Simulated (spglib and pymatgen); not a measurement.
```
CELL_PARAMETERS angstrom
      3.62796     0.00000     0.00000
      0.00000     3.62796     0.00000
      0.00000     0.00000     3.62796
ATOMIC_POSITIONS crystal
  Gd 0.00000 0.00000 0.00000
  Al 0.50000 0.50000 0.50000
```

Task: Give the reciprocal lattice vectors (with 2π) and the volume of the Brillouin zone.

Result: rows in 1/Å:
```
1.7319  0.0000  0.0000
0.0000  1.7319  0.0000
0.0000  0.0000  1.7319
```

Zone volume 5.195 Å⁻³.

Task: How many irreducible k-points remain of a Γ-centred 6×6×6 mesh, with time reversal?

Result: 20 of 216.

The structure is the DFT-relaxed one (GGA, GGA+U or r2SCAN) of Materials Project entry mp-12753. Analysis: spglib and pymatgen, 0.01 Å.
